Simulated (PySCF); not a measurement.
Gas-phase reaction: 2 H₃SiN(CH₃)₂ + C₄H₈ (cis-2-butene) = N₂H₂ + 2 Si(CH₃)₄

Energies from PySCF, thermal terms from the rigid-rotor harmonic-oscillator model, ideal gas at 1 bar. S°(298 K) at PBE0/def2-TZVP differs from the NASA 1993 table for C₄H₈ (cis-2-butene) (-6 J/mol/K); whether the harmonic model or the table's entry is off was not settled. † marks an energy on the PBE0/def2-TZVP geometry and frequencies; other levels use their own. MP2 freezes the core. 6-31G* has spherical d functions here. All species are closed-shell singlets. B3LYP is the form with VWN-RPA correlation. MP2 isn't extrapolated to the basis-set limit; its ΔH°(298 K) is -125.2 kJ in def2-SVP and -173.0 kJ in def2-TZVPP. The harmonic model lacks anharmonicity and excited electronic states, which grow with temperature; levels with a mode under 35 cm⁻¹ are left out. Internal rotation in H₃SiN(CH₃)₂, C₄H₈ (cis-2-butene), Si(CH₃)₄ is treated as a harmonic vibration of one conformer, which makes the entropy rough.

ΔH° and ΔS° at 298 K: B3LYP/def2-TZVP† -146 kJ, -20 J/K; HF/6-31G* -110 kJ, -22 J/K; M06-2X/def2-TZVP† -149 kJ, -20 J/K; MP2/def2-TZVPP† -173 kJ, -20 J/K; PBE/def2-TZVP† -172 kJ, -20 J/K.

Question: With the heat capacities included, give log10 K (1 bar) at 600, 800, 1200, 1400, 1600 K from B3LYP/def2-TZVP†, HF/6-31G*, M06-2X/def2-TZVP†, MP2/def2-TZVPP†, PBE/def2-TZVP†.

Answer: 
| T (K) | B3LYP/def2-TZVP† | HF/6-31G* | M06-2X/def2-TZVP† | MP2/def2-TZVPP† | PBE/def2-TZVP† |
|---|---|---|---|---|---|
| 600 | 12.0 | 8.8 | 12.3 | 14.4 | 14.3 |
| 800 | 9.1 | 6.6 | 9.3 | 10.9 | 10.8 |
| 1200 | 6.1 | 4.5 | 6.3 | 7.3 | 7.3 |
| 1400 | 5.3 | 3.9 | 5.4 | 6.3 | 6.3 |
| 1600 | 4.7 | 3.5 | 4.8 | 5.6 | 5.5 |
